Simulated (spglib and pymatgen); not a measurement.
Space group Cmmm (No. 65); a = 6.5441 Å, b = 10.5896 Å, c = 4.0483 Å, α = 90.00°, β = 90.00°, γ = 90.00°

```
atom  site  symmetry       x       y       z
----  ----  --------  ------  ------  ------
K       2a       mmm  0.0000  0.0000  0.0000
Sc      4j       m2m  0.5000  0.1934  0.5000
F       4i       m2m  0.0000  0.2968  0.0000
F       8q       ..m  0.1893  0.1440  0.5000
F       2c       mmm  0.0000  0.5000  0.5000
```

In the conventional cell, repeated periodically, the F atom at (0.0000, 0.2968, 0.0000) of the first cell is removed; no atom relaxes.

Task: What space group results, and how do the sites split?

Result: Orthorhombic, point group mm2 (order 4, from 8), Pearson symbol oP19. Geometry alone; nothing is said of energy. Sites in one of the equivalent settings:

Space group Pmm2 (No. 25); a = 4.048 Å, b = 6.544 Å, c = 10.590 Å, α = β = γ = 90.00°

```tsv
atom	site	symmetry	x	y	z
K	1a	mm2	0.0000	0.0000	0.0000
Sc	1d	mm2	0.5000	0.5000	0.1934
Sc	1d	mm2	0.5000	0.5000	0.8066
F	1b	mm2	0.0000	0.5000	0.2032
F	1b	mm2	0.0000	0.5000	0.7968
F	2h	m..	0.5000	0.1893	0.8560
F	2h	m..	0.5000	0.1893	0.1440
F	1d	mm2	0.5000	0.5000	0.0000
K	1b	mm2	0.0000	0.5000	0.5000
Sc	1c	mm2	0.5000	0.0000	0.6934
Sc	1c	mm2	0.5000	0.0000	0.3066
F	1a	mm2	0.0000	0.0000	0.7032
F	2h	m..	0.5000	0.3107	0.3560
F	2h	m..	0.5000	0.3107	0.6440
F	1c	mm2	0.5000	0.0000	0.5000
```

The structure is the DFT-relaxed one (GGA, GGA+U or r2SCAN) of Materials Project entry mp-28439. By spglib and pymatgen, symprec 0.01 Å.
